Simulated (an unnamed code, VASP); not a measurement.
# Cross-check of InAs between VASP and the unnamed code

Aim: how closely do two programs agree when they are given the same cell, functional and k mesh? The cell is taken from a series of VASP runs on this material, whose earlier steps may have relaxed, scaled or displaced it; both programs get it as it stands.

Main program and level: unnamed code; plane waves, with VASP 6.6.1 beside it; zone-centre phonons at r2SCAN and relaxation of cell and atoms at r2SCAN with rVV10.

## 1. The structure

It takes space group F-43m (No. 216, cubic). Conventional cell: a = 6.110 Å, b = 6.110 Å, c = 6.110 Å, α = 90.00°, β = 90.00°, γ = 90.00°. Nearest to In lie 4 As at 2.65 Å. As has 4 In at 2.65 Å nearest. Farther neighbours are not listed.

## 2. The unnamed code: zone-centre phonons, r2SCAN

The unnamed code runs on its default PAW (the set named soft_2) files.

Second derivatives magnify differences that forces hide, and they need a tight electronic threshold.

The input, input.yaml:

```yaml
crystal:
  lattice:
    - [0.0, 3.0548256155, 3.0548256155]
    - [3.0548256155, 0.0, 3.0548256155]
    - [3.0548256155, 3.0548256155, 0.0]
  atoms:
    - { symbol: In, position: [0.0, 0.0, 0.0] }
    - { symbol: As, position: [0.75, 0.75, 0.75] }
hamiltonian:
  xc: r2scan
  pseudopotentials: { kind: paw }
kpoints:
  mp_grid: { grid: [10, 10, 10] }
scf:
  occupations: { method: gaussian, width: 0.05 }
phonons:
  method: dfpt
  qpoints: [[0, 0, 0]]
```

The run is started by

```console
> dft run input.yaml --threads 4 --pin off --max-ram 9216MiB --backend cpu --events-out ev --progress --plain --runs-dir out
```

Numbers of over 12 decimals in the logs are rounded to 6 here.

The program printed:

```text
Engine: dft, aarch64-unknown-linux-gnu
Pseudopotentials: kind: paw
Pseudopotential: In, paw, valence charge 13, recommended cutoff 500 eV (meta_gga), In.paw
Pseudopotential: As, paw, valence charge 15, recommended cutoff 500 eV (meta_gga), As.paw
Functional definition: r2SCAN
  parameter k0 = 0.174
  parameter k1 = 0.065
  parameter a1 = 4.9479
  exchange = r2scan_x(k0 = k0, k1 = k1, a1 = a1)
  correlation = r2scan_c
Crystal: 2 atoms, lattice volume = 57.015 Å³
Basis set: ecut = 500 eV, 1459 PW (Γ), exchange–correlation on 160×160×160 points (125 copies of the dense FFT grid, shifted against one another)
Bands: 18, of which v1, the nominal top of the filled ones, is band 14 counted from 1 (13 counted from 0)
Symmetry: 24 space group operations
k-points: 171 of 1000 (irreducible under 4 space group operations, time reversal used)
Non-local potential: In, projectors of the file, l = 0: 2, l = 1: 2, l = 2: 2, l = 3: 2
Non-local potential: As, projectors of the file, l = 0: 2, l = 1: 2, l = 2: 3, l = 3: 1
PAW form: soft (Blöchl's): semilocal exchange-correlation on the pseudo side does not see the compensation charge
PAW frozen core: In, regenerated for the run's functional (the file was generated under x = pbe(κ = 0.804, μ = 0.219515), c = pbe(β = 0.066725))
PAW frozen core: As, regenerated for the run's functional (the file was generated under x = pbe(κ = 0.804, μ = 0.219515), c = pbe(β = 0.066725))
PAW one-centre angular grid: In, 590 points (default); XC on 289 of its mesh's 2783 points in the sphere
PAW one-centre angular grid: As, 590 points (default); XC on 160 Gauss nodes
Initial density: superposition of atomic densities (neutral atoms: chi_scale 0, normalization atom), corrected by the library's trained network
Initial wavefunctions: pseudopotential atomic-orbital guess
Functional: x = r2scan, c = r2scan; τ floored in thin density (d = 2e-4 eV/Å³)
SCF iter   1: F=—  HF=-10477.172497 eV  |F-HF|=—  |Δ(HF+E_count)|=         —  Δρ=5.93e-3  dr2=1.14e-2  dr2_τ=7.51e-3  ethr=1.77e-3  ⟨swp⟩=6.0  Hψ=15568  notcnv=0
preconditioner: auto → Kerker (q_TF=auto, 2.423 Å⁻¹)  [metal: Δε(μ)=0.037 eV  Ē_g=15.397 eV  σ=0.050 eV  W_gap=0.36  n_scr=14 (ndim 8)  ℏωp=20.9 eV  f_vac=0.116  D(μ)=0.06/eV (n_scr^D=0)]
SCF iter   2: F=—  HF=-10477.178744 eV  |F-HF|=—  |Δ(HF+E_count)|=   6.25e-3  Δρ=2.77e-3  dr2=2.88e-3  dr2_τ=8.48e-5  ethr=4.07e-5  ⟨swp⟩=2.0  Hψ=7524  notcnv=0
preconditioner: auto → none  [insulator: Δε(μ)=0.069 eV  Ē_g=15.340 eV  σ=0.050 eV  W_gap=0.64  n_scr=14 (ndim 8)  ℏωp=20.9 eV  f_vac=0.111  D(μ)=0.05/eV (n_scr^D=0)  ε∞_Penn≈2.8]
SCF iter   3: F=—  HF=-10477.178878 eV  |F-HF|=—  |Δ(HF+E_count)|=   1.34e-4  Δρ=6.71e-4  dr2=2.47e-4  dr2_τ=5.90e-6  ethr=1.03e-5  ⟨swp⟩=2.0  Hψ=3933  notcnv=0
SCF iter   4: F=—  HF=-10477.178936 eV  |F-HF|=—  |Δ(HF+E_count)|=   5.73e-5  Δρ=2.57e-4  dr2=4.83e-5  dr2_τ=9.48e-7  ethr=8.83e-7  ⟨swp⟩=2.0  Hψ=5473  notcnv=0
SCF iter   5: F=—  HF=-10477.178924 eV  |F-HF|=—  |Δ(HF+E_count)|=   1.20e-5  Δρ=6.39e-5  dr2=1.13e-6  dr2_τ=5.08e-8  ethr=1.72e-7  ⟨swp⟩=2.0  Hψ=5293  notcnv=0
SCF iter   6: F=—  HF=-10477.178925 eV  |F-HF|=—  |Δ(HF+E_count)|=   1.05e-6  Δρ=1.07e-5  dr2=2.95e-8  dr2_τ=2.30e-9  ethr=4.02e-9  ⟨swp⟩=2.2  Hψ=4327  notcnv=0
SCF iter   7: F=—  HF=-10477.178925 eV  |F-HF|=—  |Δ(HF+E_count)|=   3.81e-8  Δρ=1.41e-6  dr2=1.10e-9  dr2_τ=2.39e-11  ethr=1.05e-10  ⟨swp⟩=2.4  Hψ=5423  notcnv=0
SCF iter   8: F=—  HF=-10477.178925 eV  |F-HF|=—  |Δ(HF+E_count)|=   1.30e-9  Δρ=1.27e-7  dr2=1.24e-11  dr2_τ=4.88e-13  ethr=3.93e-12  ⟨swp⟩=2.1  Hψ=4311  notcnv=0
SCF iter   9: F=-10477.178925 eV  HF=-10477.178925 eV  |F-HF|=7.28e-12  |Δ(HF+E_count)|=  1.82e-11  Δρ=2.82e-8  dr2=5.58e-13  dr2_τ=9.01e-15  ethr=1.00e-12  ⟨swp⟩=5.9  Hψ=12590  notcnv=0
SCF 1 converged in 9 iterations: F = -10477.178925 eV  dr2 = 5.58e-13
  greatest PAW one-centre occupation: 0.999 electrons in one spin orbital (limit 2), on the As atom at site 1 (counted from 0), in its partial waves of l = 2
DFPT response loops at Γ: preconditioner auto → Kerker (q_TF=auto, 2.423 Å⁻¹) (partly filled bands, converged f_vac=0.105); β = 1.00, the filter's whole step (`scf.mixing.beta` (0.50) is not read by the response loops under this deck's `scf.mixing.preconditioner`; to damp them name `kerker` or `kerker_dos`, under which they read `scf.mixing.beta`, and type it under 1.00, their step now; both keys bind the ground state too); Broyden in place of MSR1
SCF converged after 9 iterations
Free energy (F): -10477.178925 eV
Harris-Foulkes:  -10477.178925 eV  (|F-HF|=7.28e-12)
Internal energy: -10477.178876 eV  (E = F + TS)
E sigma→0 (E₀):  -10477.178900 eV
Entropy (-TS):   -0.000049 eV (-0.024 meV/atom)
Fermi energy:    7.257347 eV
--- Per-component energies (eV) ---
  E_band       = -340.282427
  E_kinetic    = 345.952153
  E_local      = -3319.742527  (includes V_loc(G=0)·N_el)
  E_nonlocal   = -302.035358
  E_hartree    = 1604.221407
  E_xc         = -274.692745
  E_vxc        = -190.428654  (∫ρ·V_xc dr)
  E_paw        = -6033.062895  (= ΣΔE_a)
  E_vpaw       = -94.228410  (= ΣTr[D̂ρ^β])
  E_aug_tail   = 0.000001  (compensation charges beyond the density's cutoff)
  E_vtau       = 11.757540  (kinetic-family band-sum trace: ∫τ·v_τ [+ j·A + Jᵃ·Aᵃ] dr)
  E_ewald      = -2497.327050
  E_core_change = -0.491862  (= ΣΔE_core)
  E_smearing   = -0.000049  (= −TS)
  E_closure    = 0.000000  (closes the sum)
  Σ components = -10477.178925   (vs F -10477.178925, Δ=0.00e0)
--- Band table (eV; the first three rows and the last of 171) ---
  k-point 0: bands = [... 10 lower, -4.8884, 7.2052, 7.2052, 7.2052, 7.2858, 11.4694, 11.4694, 11.4694]
  k-point 1: bands = [... 10 lower, -4.7848, 5.7873, 7.0820, 7.0820, 8.3565, 11.5237, 11.6563, 11.6563]
  k-point 2: bands = [... 10 lower, -4.4914, 4.2755, 6.8013, 6.8013, 8.7529, 12.0347, 12.0347, 12.1436]
  k-point 170: bands = [... 10 lower, -2.9324, 1.5996, 4.1164, 4.8201, 11.2264, 11.8477, 12.7630, 14.1990]
--- Phonons (Γ-DFPT): 2 representative perturbations + reference, on 171 of 1000 k-points (Σ response iterations 16) ---
  k mesh reduced under 4 symmetry operations, with k and −k counted as one. Each operation leaves every solved perturbation unchanged. A smaller set is not considered because the functional reads the kinetic-energy density
  ASR residual: 3.919e-5 → 0.000e0 eV/Å²; symmetrization residual: 1.025e-5 eV/Å²
  ASR residual per site (eV/Å²): 3.92e-5 2.34e-5
  Γ frequencies (cm⁻¹): 0.00 0.00 0.00 209.35 209.35 209.35
  non-analytic LO–TO correction: not included (Born effective charges unavailable; polar crystals: no LO–TO splitting at Γ)
--- Phonons (arbitrary-q DFPT): 1 explicit q-point ---
  q = [0, 0, 0] (of the zone-centre solve; hermiticity 2.81e-6, symmetrization 4.17e-13): -0.00 -0.00 0.00 209.35 209.35 209.35
  sum rule: each row above includes the acoustic sum rule's correction from the zone centre's row sums; it moved no ω² by more than (0.30 cm⁻¹)²
```

Wall time 69 s (4 threads of Arm Neoverse V1, shared host); peak memory 1.7 GiB; 4.3 min of CPU time.

The column dr2 measures how far the density is from self-consistency, as an energy; F and HF (Harris–Foulkes) agree once it is small.

(Continued in part 2 of 3.)

[Lines on the potential files, build, host, timing and source positions are cut from VASP's logs without a mark.]

[Logs are printed without paths, hosts, clocks, repeated set-up lines and the standing remarks that a program may print on its own settings, such as how far it seeks lower states.]

[Hosts, paths, dates, database ids (printed as entryN), source tags and the programs' standing remarks are cut or masked in the printed files.]
